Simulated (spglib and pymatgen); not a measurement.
Space group Cmcm (No. 63); a = 3.555 Å, b = 14.779 Å, c = 18.837 Å, α = 90.00°, β = 90.00°, γ = 90.00°

| atom | site | symmetry | x | y | z |
|---|---|---|---|---|---|
| Nb | 8f | m.. | 0.0000 | 0.2637 | 0.1598 |
| Nb | 8f | m.. | 0.0000 | 0.4684 | 0.1193 |
| Nb | 8f | m.. | 0.0000 | 0.6718 | 0.0266 |
| Nb | 4a | 2/m.. | 0.0000 | 0.0000 | 0.0000 |
| Nb | 4c | m2m | 0.0000 | 0.0566 | 0.2500 |
| As | 8f | m.. | 0.0000 | 0.1002 | 0.1170 |
| As | 8f | m.. | 0.0000 | 0.1554 | 0.5785 |
| As | 4c | m2m | 0.0000 | 0.6955 | 0.2500 |
| As | 4c | m2m | 0.0000 | 0.4166 | 0.2500 |

Q: How many optical modes are there at Γ, of which symmetry, and which show in IR and Raman spectra?

A: Point group mmm, 28 atoms in the primitive cell, 84 modes. Γ = 13Ag + 8B1g + 5B2g + 13B3g + 6Au + 15B1u + 15B2u + 9B3u. Acoustic: B1u + B2u + B3u. IR active: 14B1u + 14B2u + 8B3u. Raman active: 13Ag + 8B1g + 5B2g + 13B3g. Silent: 6Au. (Labels as in phonopy's character tables, standard setting.)

Q: State what symmetry allows for the dielectric, piezoelectric and elastic tensors.

A: 
| Quantity | Result |
|---|---|
| Point group | mmm |
| Centre of inversion | yes |
| Chiral (Sohncke) group | no |
| Spontaneous polarisation | forbidden |
| Dielectric tensor | 3 independent; non-zero ε11, ε22, ε33 |
| Piezoelectric tensor | all zero |
| Elastic tensor | 9 independent; non-zero C11, C12, C13, C22, C23, C33, C44, C55, C66 |

(Cartesian frame: a along x, b in the xy plane; Voigt indices.)

Coordinates from mp-540660 of the Materials Project (computed, not measured). Worked out with spglib and pymatgen to 0.01 Å.
